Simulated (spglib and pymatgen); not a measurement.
```cif
data_Cs8Cu4F24K4
_chemical_formula_sum 'K4 Cs8 Cu4 F24'
_space_group_name_H-M_alt 'Fm-3m'
_space_group_IT_number 225
_space_group_name_Hall '-F 4 2 3'
_cell_length_a 9.11991
_cell_length_b 9.11991
_cell_length_c 9.11991
_cell_angle_alpha 90.000
_cell_angle_beta 90.000
_cell_angle_gamma 90.000
loop_
_atom_site_label
_atom_site_type_symbol
_atom_site_symmetry_multiplicity
_atom_site_Wyckoff_symbol
_atom_site_fract_x
_atom_site_fract_y
_atom_site_fract_z
_atom_site_occupancy
K1 K 4 b 0.50000 0.50000 0.50000 1
Cs1 Cs 8 c 0.25000 0.25000 0.25000 1
Cu1 Cu 4 a 0.00000 0.00000 0.00000 1
F1 F 24 e 0.00000 0.00000 0.21344 1
```

**Question.** List the strongest reflections for Ag Kα radiation (λ = 0.560885 Å).

**Answer.** Simulated powder pattern, Ag Kα, λ = 0.560885 Å (kinematic, ideal powder, no thermal factors, no anomalous dispersion; the 30 strongest lines at most, above 1 %, up to 2θ = 30°):

```tsv
2θ (°)	d (Å)	I/Imax (%)	hkl
6.11	5.265	5.7	(111)
7.05	4.560	10	(200)
9.98	3.224	100	(220)
12.23	2.633	23	(222)
14.13	2.280	39	(400)
15.81	2.039	8.1	(420)
17.33	1.862	43	(422)
18.39	1.755	2.3	(511)+(333)
20.04	1.612	26	(440)
20.96	1.542	1.0	(531)
21.26	1.520	5.3	(442)+(600)
22.43	1.442	25	(620)
23.54	1.375	8.0	(622)
24.60	1.316	8.4	(444)
25.37	1.277	1.1	(551)+(711)
25.62	1.265	1.8	(640)
26.61	1.219	27	(642)
28.48	1.140	3.8	(800)
29.38	1.106	3.8	(820)+(644)
```

The structure is the DFT-relaxed one (GGA, GGA+U or r2SCAN) of Materials Project entry mp-6968. Worked out with spglib and pymatgen to 0.01 Å.
